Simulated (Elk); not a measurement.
Elk 10.2.4, DFT, PBE, all-electron FP-LAPW, Elk's shipped species files: diamond-structure Si, atoms displaced (Si8), 8 atoms. Basis and mesh were picked for this test and aren't claimed converged.

```text
tasks
  0

xctype
  20

swidth
  0.001

ngridk
  2 2 2

maxscl
  100

maxthd1
  4

avec
    10.2631025828    0.0000000000    0.0000000000
     0.0000000000   10.2631025828    0.0000000000
     0.0000000000    0.0000000000   10.2631025828

atoms
  1
  'Si.in'
  8
  0.9969560000 0.9902050000 0.9971050000    0.0 0.0 0
  0.2526570000 0.2469540000 0.2597830000    0.0 0.0 0
  0.9996680000 0.5001860000 0.4970050000    0.0 0.0 0
  0.2495190000 0.7532190000 0.7503850000    0.0 0.0 0
  0.4990860000 0.9909380000 0.4904190000    0.0 0.0 0
  0.7504670000 0.2539590000 0.7493930000    0.0 0.0 0
  0.4975740000 0.4992510000 0.9993980000    0.0 0.0 0
  0.7488740000 0.7513660000 0.2502250000    0.0 0.0 0
```

```bash
OMP_NUM_THREADS=32 OPENBLAS_NUM_THREADS=1 elk
```

The program reports k-points after symmetry: 8, largest matrix size: 688, valence states: 48.

It runs on a single node (AMD EPYC (Zen 5), 96 cores on 1 socket, no SMT, 12 L3 cache groups).

On 32 threads, 1 BLAS thread this takes 5.4 s. Times are wall-clock medians of two to five runs, from launch to exit, with nothing else on the machine. Processes are pinned to neighbouring cores unless said otherwise. The build: conda-forge: no MPI, OpenMP (GNU), OpenBLAS with its own threads, FFTW; another build can shift the numbers. Scratch files lie in a memory file system.

Question: What should be changed to get the same answer (within 2.0 meV/atom in energy) sooner? Keep to 32 cores.

Answer: Several could match; the one computed here: going from maxthd1 = 4 to maxthd1 = 8, one of the fastest among the values tried that keep the result.

```diff
-  4
+  8
```

Time: 5.4 s to 3.4 s (1.6× as fast). These two results differ by: energy under 0.001 meV/atom. Others tried: maxthd1 = 16 (3.4 s); maxthd1 = all threads (default) (3.4 s); maxthd1 = all threads (default), maxlvl = 2 (3.6 s); maxthd1 = all threads (default), maxlvl = 1 (4.0 s).
